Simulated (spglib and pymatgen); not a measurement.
## Ho3Pt in Pnma

Space group Pnma (No. 62); a = 6.990 Å, b = 9.572 Å, c = 6.431 Å, α = β = γ = 90.00°

```csv
atom,site,symmetry,x,y,z
Ho,8d,1,0.1761,0.0623,0.1811
Ho,4c,.m.,0.0283,0.2500,0.6341
Pt,4c,.m.,0.3857,0.2500,0.4499
```

Problem. How many optical modes are there at Γ, of which symmetry, and which show in IR and Raman spectra?

Solution. Point group mmm, 16 atoms in the primitive cell, 48 modes. Γ = 7Ag + 5B1g + 7B2g + 5B3g + 5Au + 7B1u + 5B2u + 7B3u. Acoustic: B1u + B2u + B3u. IR active: 6B1u + 4B2u + 6B3u. Raman active: 7Ag + 5B1g + 7B2g + 5B3g. Silent: 5Au. (Labels as in phonopy's character tables, standard setting.)

Problem. State what symmetry allows for the dielectric, piezoelectric and elastic tensors.

Solution. 
```
Item                                                                                    Value
------------------------  -------------------------------------------------------------------
Point group                                                                               mmm
Centre of inversion                                                                       yes
Chiral (Sohncke) group                                                                     no
Spontaneous polarisation                                                            forbidden
Dielectric tensor                                       3 independent; non-zero ε11, ε22, ε33
Piezoelectric tensor                                                                 all zero
Elastic tensor            9 independent; non-zero C11, C12, C13, C22, C23, C33, C44, C55, C66
```

(Cartesian frame: a along x, b in the xy plane; Voigt indices.)

Coordinates from mp-1188476 of the Materials Project (computed, not measured). Worked out with spglib and pymatgen to 0.01 Å.
